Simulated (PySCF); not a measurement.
Gas-phase reaction: SiHCl + SiHCl3 ⇌ 2 SiCl2 + H2

Computed with PySCF (xtb for GFN2) and rigid-rotor harmonic-oscillator thermochemistry at 1 bar. † marks an energy on the PBE0/def2-TZVP geometry and frequencies; other levels use their own. MP2 and CCSD(T) freeze the core. 6-31G* has spherical d functions here. All species are closed-shell singlets. B3LYP is the form with VWN-RPA correlation. SiHCl: computed as isolated molecules; such fragments, hydroxides, amides, oligomers or adducts are transient or little studied in the gas. MP2 isn't extrapolated to the basis-set limit. CCSD(T) isn't extrapolated to the basis-set limit.

| level | ΔH°(298 K), kJ |
|---|---|
| B3LYP/6-31G* | ? |
| B3LYP/def2-TZVP† | 80 |
| CCSD(T)/def2-SVP† | 106 |
| GFN2-xTB | ? |
| HF/6-31G* | ? |
| M06-2X/def2-TZVP† | 91 |
| MP2/def2-SVP† | 118 |
| PBE/def2-SVP | 80 |
| PBE/def2-TZVP† | ? |
| PBE0/def2-QZVP† | 102 |
| LDA/def2-TZVP† | 104 |

Problem. Fill in the missing entries.

Solution. 
- B3LYP/6-31G*, ΔH°(298 K), kJ: 75
- GFN2-xTB, ΔH°(298 K), kJ: 152
- HF/6-31G*, ΔH°(298 K), kJ: 126
- PBE/def2-TZVP†, ΔH°(298 K), kJ: 76
